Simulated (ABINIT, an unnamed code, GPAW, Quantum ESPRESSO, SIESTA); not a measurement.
One structure in several programs: TiIn (P4/mmm, 2 atoms in the cell)

Self-consistent single point.

```
CELL_PARAMETERS angstrom
      2.96351     0.00000     0.00000
      0.00000     2.96351     0.00000
      0.00000     0.00000     4.23930
ATOMIC_POSITIONS crystal
  Ti 0.50000 0.50000 0.50000
  In 0.00000 0.00000 0.00000
```

All programs got the same cell, k-point mesh and kind of occupations (in the unnamed code's words: kpoints.mp_grid.grid = 15 15 10; scf.occupations.method = fermi_dirac; scf.occupations.width = 0.0073 Ry); potentials, basis and cutoffs are each program's usual ones.

```csv
code,model,pressure (GPa),k-points,cutoff
GPAW,"PBEsol, GPAW PAW datasets PBEsol (made by gpaw-setup)",-1.24,216,850 eV
ABINIT,"PBEsol, norm-conserving pseudopotentials (PseudoDojo nc-sr-04 PBEsol standard)",-0.82,216,42 Ha
SIESTA,"GGA PBEsol, numerical atomic orbitals DZP, PseudoDojo PBEsol standard norm-conserving potentials (rewritten from UPF to PSML)",-1.14,1133,grid 300 Ry
Quantum ESPRESSO,"PBEsol, GBRV 1.5 ultrasoft (PBESOL) pseudopotentials",-1.21,216,50 Ry
unnamed code,"PBEsol, default PAW files made with PBE",-1.05,216,default
```

The spread over the programs that give each value: pressure within 0.42 GPa.

The starting cell comes from a database of computed structures (which also holds hypothetical and non-ambient phases and stackings), without a prior relaxation at this level. Its lattice was rescaled by a random factor within 2.5 % of one. On the unnamed code's run: Spin polarisation is off.

Q: Why do the programs differ, and what cannot be compared?

A: Differences of this kind can come from the potentials, where these differ, and from what each basis and cutoff leave unconverged. The zero of total energies and Fermi levels follows the potentials and each program's conventions, so they are not compared here. SIESTA uses small atom-centred bases, whose incompleteness enters pressures, forces and empty levels differently from a plane-wave cutoff. The unnamed code's pressure is given at a fixed set of plane waves, as the other plane-wave codes print theirs; with its correction for the finite basis it is -1.02 GPa. The unnamed code's smearing width was typed in Ry to four decimals, so it matches the others to a few per cent. The programs reduce the same mesh by symmetry to different extents, which changes the work and not the result.

Left out of this page: Elk and FLEUR (not drawn, or without a comparable value).

The unnamed code is an electronic-structure program.

Keys are those of the unnamed code.
